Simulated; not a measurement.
Consider the adsorption energy of O2 on slab B, per molecule. Reaction: cell B + O2 (gas) → cell A. The sign is products less reactants.

Cell A: a slab of SnO2 (rutile, P4₂/mnm) cut along (110), 55 atoms, rectangular cell of 9.71 × 6.83 Å (66.3 Å²), symmetry Pmm2, 9.7 Å thick under 16 Å of vacuum, in-plane vectors held at the crystal's; planes from bottom to top: O3 | Sn6O6 | O3 × 2 | Sn6O6 | O3 × 2 | Sn6O6 | O4, its two faces unlike (dipole correction applied); added, foreign or displaced atoms, within the planes: O2 bound through O to 2 Sn at 2.25 Å; partly filled levels (a metallic host or states in the gap) with PBE; against B it holds O2 more, on a cell with three atoms a plane; spin state with PBE: run without spin, k-point mesh 3×3×1.
```yaml
crystal:
  lattice:
    - [9.71481, 0.00000, 0.00000]
    - [0.00000, 6.82659, 0.00000]
    - [0.00000, 0.00000, 25.72899]
  atoms:
    - { symbol: Sn, position: [0.16687, 0.25000, 0.35754] }
    - { symbol: Sn, position: [0.00031, 0.75000, 0.36447] }
    - { symbol: O, position: [0.16688, 0.56490, 0.35488] }
    - { symbol: O, position: [0.16688, 0.93510, 0.35488] }
    - { symbol: O, position: [0.99986, 0.25000, 0.31151] }
    - { symbol: O, position: [0.00095, 0.25000, 0.41484] }
    - { symbol: Sn, position: [0.16678, 0.75000, 0.49489] }
    - { symbol: Sn, position: [0.99981, 0.25000, 0.49598] }
    - { symbol: O, position: [0.16802, 0.05299, 0.49703] }
    - { symbol: O, position: [0.16802, 0.44701, 0.49703] }
    - { symbol: O, position: [0.00158, 0.75000, 0.44309] }
    - { symbol: O, position: [0.99827, 0.75000, 0.54494] }
    - { symbol: Sn, position: [0.16560, 0.25000, 0.63533] }
    - { symbol: Sn, position: [0.99866, 0.75000, 0.62331] }
    - { symbol: O, position: [0.16406, 0.56541, 0.63118] }
    - { symbol: O, position: [0.16406, 0.93459, 0.63118] }
    - { symbol: O, position: [0.99919, 0.25000, 0.57718] }
    - { symbol: O, position: [0.00011, 0.25000, 0.68103] }
    - { symbol: Sn, position: [0.49980, 0.25000, 0.35754] }
    - { symbol: Sn, position: [0.33333, 0.75000, 0.36481] }
    - { symbol: O, position: [0.49979, 0.56490, 0.35488] }
    - { symbol: O, position: [0.49979, 0.93510, 0.35488] }
    - { symbol: O, position: [0.33333, 0.25000, 0.31133] }
    - { symbol: O, position: [0.33333, 0.25000, 0.41494] }
    - { symbol: Sn, position: [0.49988, 0.75000, 0.49489] }
    - { symbol: Sn, position: [0.33333, 0.25000, 0.49635] }
    - { symbol: O, position: [0.49865, 0.05299, 0.49703] }
    - { symbol: O, position: [0.49865, 0.44701, 0.49703] }
    - { symbol: O, position: [0.33333, 0.75000, 0.44348] }
    - { symbol: O, position: [0.33333, 0.75000, 0.54550] }
    - { symbol: Sn, position: [0.50107, 0.25000, 0.63533] }
    - { symbol: Sn, position: [0.33333, 0.75000, 0.62369] }
    - { symbol: O, position: [0.50260, 0.56541, 0.63118] }
    - { symbol: O, position: [0.50260, 0.93459, 0.63118] }
    - { symbol: O, position: [0.33333, 0.25000, 0.58214] }
    - { symbol: Sn, position: [0.83333, 0.25000, 0.35771] }
    - { symbol: Sn, position: [0.66636, 0.75000, 0.36447] }
    - { symbol: O, position: [0.83333, 0.56501, 0.35525] }
    - { symbol: O, position: [0.83333, 0.93499, 0.35525] }
    - { symbol: O, position: [0.66681, 0.25000, 0.31151] }
    - { symbol: O, position: [0.66572, 0.25000, 0.41484] }
    - { symbol: Sn, position: [0.83333, 0.75000, 0.49361] }
    - { symbol: Sn, position: [0.66685, 0.25000, 0.49598] }
    - { symbol: O, position: [0.83333, 0.05196, 0.49497] }
    - { symbol: O, position: [0.83333, 0.44804, 0.49497] }
    - { symbol: O, position: [0.66509, 0.75000, 0.44309] }
    - { symbol: O, position: [0.66840, 0.75000, 0.54494] }
    - { symbol: Sn, position: [0.83333, 0.25000, 0.63366] }
    - { symbol: Sn, position: [0.66801, 0.75000, 0.62331] }
    - { symbol: O, position: [0.83333, 0.56443, 0.63460] }
    - { symbol: O, position: [0.83333, 0.93557, 0.63460] }
    - { symbol: O, position: [0.66748, 0.25000, 0.57718] }
    - { symbol: O, position: [0.66656, 0.25000, 0.68103] }
    - { symbol: O, position: [0.33333, 0.13852, 0.68785] }
    - { symbol: O, position: [0.33333, 0.36148, 0.68785] }
```

Cell B: a slab of SnO2 (rutile, P4₂/mnm) cut along (110), 53 atoms, rectangular cell of 9.71 × 6.83 Å (66.3 Å²), symmetry Pmm2, 9.6 Å thick under 16 Å of vacuum, in-plane vectors held at the crystal's; planes from bottom to top: O3 | Sn6O6 | O3 × 2 | Sn6O6 | O3 × 2 | Sn6O6 | O2, its two faces unlike (dipole correction applied); O missing from the crystal's sites; partly filled levels (a metallic host or states in the gap) with PBE; spin state with PBE: run without spin, k-point mesh 3×3×1.
```
CELL_PARAMETERS angstrom
      9.71481     0.00000     0.00000
      0.00000     6.82659     0.00000
      0.00000     0.00000    25.47572
ATOMIC_POSITIONS crystal
  Sn 0.16656 0.25000 0.35700
  Sn 0.99999 0.75000 0.36902
  O  0.16666 0.56409 0.35926
  O  0.16666 0.93591 0.35926
  O  0.99956 0.25000 0.31112
  O  0.00153 0.25000 0.41597
  Sn 0.16638 0.75000 0.50051
  Sn 0.99891 0.25000 0.49644
  O  0.16789 0.05466 0.50280
  O  0.16789 0.44534 0.50280
  O  0.00058 0.75000 0.44930
  O  0.00145 0.75000 0.55398
  Sn 0.15090 0.25000 0.63083
  Sn 0.00057 0.75000 0.63439
  O  0.17209 0.55760 0.64506
  O  0.17209 0.94240 0.64506
  O  0.99106 0.25000 0.57964
  O  0.00532 0.25000 0.68623
  Sn 0.50010 0.25000 0.35700
  Sn 0.33333 0.75000 0.36857
  O  0.50000 0.56409 0.35926
  O  0.50000 0.93591 0.35926
  O  0.33333 0.25000 0.31097
  O  0.33333 0.25000 0.41585
  Sn 0.50029 0.75000 0.50051
  Sn 0.33333 0.25000 0.49598
  O  0.49877 0.05466 0.50280
  O  0.49877 0.44534 0.50280
  O  0.33333 0.75000 0.44894
  O  0.33333 0.75000 0.55258
  Sn 0.51577 0.25000 0.63083
  Sn 0.33333 0.75000 0.63159
  O  0.49457 0.55760 0.64506
  O  0.49457 0.94240 0.64506
  O  0.33333 0.25000 0.58786
  Sn 0.83333 0.25000 0.35749
  Sn 0.66668 0.75000 0.36902
  O  0.83333 0.56408 0.35953
  O  0.83333 0.93592 0.35953
  O  0.66711 0.25000 0.31112
  O  0.66513 0.25000 0.41597
  Sn 0.83333 0.75000 0.50144
  Sn 0.66776 0.25000 0.49644
  O  0.83333 0.05197 0.49876
  O  0.83333 0.44803 0.49876
  O  0.66609 0.75000 0.44930
  O  0.66522 0.75000 0.55398
  Sn 0.83333 0.25000 0.64165
  Sn 0.66610 0.75000 0.63439
  O  0.83333 0.56207 0.64357
  O  0.83333 0.93793 0.64357
  O  0.67561 0.25000 0.57964
  O  0.66135 0.25000 0.68623
```

Reference: an isolated O2 molecule (triplet) in a box of 11 × 11 × 13 Å.

Computed with an electronic-structure code (plane waves, PAW), the program's default PAW set, cutoff 420 eV, 500 eV for r2SCAN. The structures are at rest with PBE, within the held lattices; other levels are single points on them. HSE06 runs on coarser k-point meshes, mended by the PBE difference between the two meshes. Some cells are metallic or hold partly filled levels, where a hybrid on a coarse mesh is less sure. Neutral cells; Fermi-Dirac smearing of at most 0.05 eV in the solids, energies taken to zero width. The lattices are those relaxed with PBE, so at other levels the solids can be strained, which adds to the spread. Larger cells are relaxed from a start prepared with the learned potential CHGNet, on a coarser mesh till forces fall under 0.03 eV/Å, which some starts already meet. A dispersion term (D3(BJ), or D4 for r2SCAN) was computed beside these levels and is taken off wherever the name lacks it. Static lattices, no vibrational contributions. No structure search was made; lower ones may exist. Spin-orbit coupling is left out. No correction for cell size. The state moves with the level: A is free of partly filled levels with HSE06 but metallic or partly filled with PBE; B is free of partly filled levels with HSE06 but metallic or partly filled with PBE. Cell A has symmetry Pmm2 and got no random move, so less symmetric positions, which may lie lower, weren't tried.

**Question.** Predict the value from PBE.

**Answer.** 0.05 eV, for cell B + O2 (gas) → cell A.

**Question.** List the value at the remaining levels and say how far they part.

**Answer.** 
```json
[
 {"Method": "r2SCAN", "value (eV)": "-0.73", "less PBE": "-0.78"},
 {"Method": "HSE06", "value (eV)": "-0.49", "less PBE": "-0.54"}
]
```

The levels span 0.78 eV, from r2SCAN (-0.73) to PBE (0.05).

The program is a quantum-chemistry and plane-wave code.
